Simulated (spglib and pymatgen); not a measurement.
## Ba$_{5}$B$_{3}$BrO$_{9}$: one structure

Space group C222₁ (No. 20); a = 10.6508 Å, b = 15.0814 Å, c = 8.1464 Å, α = 90.00°, β = 90.00°, γ = 90.00°

```json
[
 {"atom": "Ba", "site": "4a", "symmetry": "2..", "x": "0.7584", "y": "0.0000", "z": "0.0000"},
 {"atom": "Ba", "site": "8c", "symmetry": "1", "x": "0.1387", "y": "0.8686", "z": "0.0657"},
 {"atom": "Ba", "site": "4b", "symmetry": ".2.", "x": "0.0000", "y": "0.3616", "z": "0.2500"},
 {"atom": "Ba", "site": "4b", "symmetry": ".2.", "x": "0.0000", "y": "0.6400", "z": "0.2500"},
 {"atom": "B", "site": "8c", "symmetry": "1", "x": "0.3074", "y": "0.2908", "z": "0.0304"},
 {"atom": "B", "site": "4a", "symmetry": "2..", "x": "0.3752", "y": "0.0000", "z": "0.0000"},
 {"atom": "Br", "site": "4b", "symmetry": ".2.", "x": "0.0000", "y": "0.0555", "z": "0.2500"},
 {"atom": "O", "site": "4a", "symmetry": "2..", "x": "0.5074", "y": "0.0000", "z": "0.0000"},
 {"atom": "O", "site": "8c", "symmetry": "1", "x": "0.1823", "y": "0.6878", "z": "0.0100"},
 {"atom": "O", "site": "8c", "symmetry": "1", "x": "0.1412", "y": "0.2909", "z": "0.4863"},
 {"atom": "O", "site": "8c", "symmetry": "1", "x": "0.1874", "y": "0.4997", "z": "0.3498"},
 {"atom": "O", "site": "8c", "symmetry": "1", "x": "0.3798", "y": "0.3508", "z": "0.1193"}
]
```

Which reflections appear in the electron diffraction pattern down [100]?

one of each Friedel pair, out to 0.47 1/Å (kinematic intensities, thin crystal, no double diffraction; above 0.5 % of the strongest):

```csv
hkl,g (1/Å),d (Å),I (%)
020,0.133,7.541,13
021,0.181,5.534,13
0 2 -1,0.181,5.534,13
002,0.246,4.073,22
040,0.265,3.770,54
041,0.292,3.422,10
0 4 -1,0.292,3.422,10
042,0.361,2.767,40
0 4 -2,0.361,2.767,40
023,0.391,2.555,58
0 2 -3,0.391,2.555,58
060,0.398,2.514,100
061,0.416,2.402,15
0 6 -1,0.416,2.402,15
062,0.467,2.139,8.3
0 6 -2,0.467,2.139,8.3
```

Structure: Materials Project mp-1199246, relaxed with DFT. (spglib and pymatgen; tolerance 0.01 Å.)
